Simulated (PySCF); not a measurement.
B(All)(Cl)(H), SMILES C=CCBCl (PBE0/def2-SVP optimised geometry):

```
11

B      0.338     0.597     0.000
C     -0.504    -0.718    -0.066
C      0.130    -1.890     0.617
C     -0.413    -2.585     1.618
H     -0.552    -0.915    -1.161
H     -1.545    -0.562     0.257
H      1.132    -2.167     0.265
H     -1.407    -2.346     2.010
H      0.117    -3.421     2.082
Cl    -0.440     2.167     0.000
H      1.545     0.597     0.000
```

Calculation: PBE0/def2-TZVP (PySCF).

What are the frontier orbital energies and the dipole moment?

HOMO-2 -9.79 eV, HOMO-1 -8.69 eV, HOMO -7.38 eV, LUMO -1.32 eV, LUMO+1 0.21 eV; dipole moment 0.99 D.

On the same geometry PBE/def2-TZVP in PySCF gives HOMO-2 -8.37 eV, HOMO-1 -7.32 eV, HOMO -6.25 eV, LUMO -2.32 eV, LUMO+1 -0.82 eV; dipole moment 0.90 D.

Meta-Löwdin charges at PBE0/def2-TZVP: B1 0.10, C2 -0.32, C3 -0.09, C4 -0.28, H5 0.15, H6 0.13, H7 0.11, H8 0.12, H9 0.12, Cl10 -0.07, H11 0.02.
